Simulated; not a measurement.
Input for the program: R-B97M-V/def2-TZVPPD on FH2Sb (SMILES [F][SbH2]) with ghost functions. Elements past Kr take the def2 small-core potentials; no spin–orbit coupling. Files ending in .json are basis or fitting sets from the Basis Set Exchange.

Input for the program:
```yaml
crystal:
  periodic: [false, false, false]
  atoms:
    - {symbol: F, position_ang: [-1.00280435, 0.12670857, 2.83313002]}
    - {symbol: Sb, position_ang: [0.67352405, -0.23789412, 3.78548168]}
    - {symbol: H, position_ang: [0.79355297, -1.85517422, 3.22148188]}
    - {symbol: H, position_ang: [-0.19363967, -0.78974056, 5.17758655]}
basis:
  gaussian:
    orbitals: def2-TZVPPD.json
    ghost_atoms:
      - {symbol: F, position_ang: [1.00386528, -0.02922006, 0.91280718]}
      - {symbol: Sb, position_ang: [-0.70696686, -0.00928003, -0.04773142]}
      - {symbol: H, position_ang: [-1.14835051, -1.59500467, 0.44086700]}
      - {symbol: H, position_ang: [0.03980739, -0.65677668, -1.46812291]}
hamiltonian:
  xc: {name: B97M-V}
scf: {lower_state_search: off}
```

Problem. Give the final energy of this run.

Solution. -341.3158 hartree.

Problem. How many basis functions does it have, and what does it roughly cost on one machine?

Solution. 260 functions; about 7 core-seconds (a rough figure).
